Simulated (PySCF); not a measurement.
B3LYP has the VWN-RPA correlation part, as in Gaussian. 

```xyz
6

Cl     1.6353     1.2365    -0.0341
C      0.6623    -0.1537    -0.2022
C     -0.6619    -0.1529    -0.2248
Cl    -1.6383     1.2385    -0.0899
H      1.2103    -1.0819    -0.2940
H     -1.2077    -1.0805    -0.3352
```

Charge 0, multiplicity 1.

Problem. Give the Mulliken and meta-Löwdin atomic charges from B3LYP-D3(BJ)/def2-TZVP // PBE0-D4/def2-TZVP (PySCF).

Solution. 
```
atom  Mulliken (e)  meta-Löwdin (e)
----  ------------  ---------------
Cl1          -0.06            -0.01
C2           -0.08            -0.14
C3           -0.08            -0.14
Cl4          -0.06            -0.01
H5            0.15             0.15
H6            0.15             0.15
```
